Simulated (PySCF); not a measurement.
Gas-phase reaction: C4H8 (isobutene) = C4H8 (cyclic)

Method: PySCF energies plus ideal-gas RRHO corrections (1 bar). The comparison is the NASA 1993 polynomial table, which mixes measured and estimated data. † marks an energy on the PBE0/def2-TZVP geometry and frequencies. CCSD(T) freezes the core. All species are closed-shell singlets. B3LYP is the form with VWN-RPA correlation. CCSD(T) isn't extrapolated to the basis-set limit. The table's entry may be an old estimate for C4H8 (cyclic) (not checked at source).

B3LYP/def2-TZVP† gives ΔH°(298 K) = 54.2 kJ.

What does CCSD(T)/def2-SVP† give, and where does the table lie?

CCSD(T)/def2-SVP†: 38.4 kJ. Table: 45.5 kJ.
